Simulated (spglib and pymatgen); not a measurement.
# ZnPd3: a form to analyse

```
ZnPd3
1.0
   -1.95382     1.95382     3.82442
    1.95382    -1.95382     3.82442
    1.95382     1.95382    -3.82442
Zn Pd
1 3
Direct
  0.00000   0.00000   0.00000
  0.75000   0.25000   0.50000
  0.25000   0.75000   0.50000
  0.50000   0.50000   0.00000
```

### Question
Compute the reciprocal basis b1, b2, b3 (a_i·b_j = 2π δ_ij).

### Answer
rows in 1/Å:
```
0.0000  1.6079  0.8215
1.6079  0.0000  0.8215
1.6079  1.6079  0.0000
```

Zone volume 4.248 Å⁻³.

### Question
How many irreducible k-points remain of a Γ-centred 16×16×16 mesh, with time reversal?

### Answer
349 of 4096.

Structure: Materials Project mp-865425, relaxed with DFT. (spglib and pymatgen; tolerance 0.01 Å.)
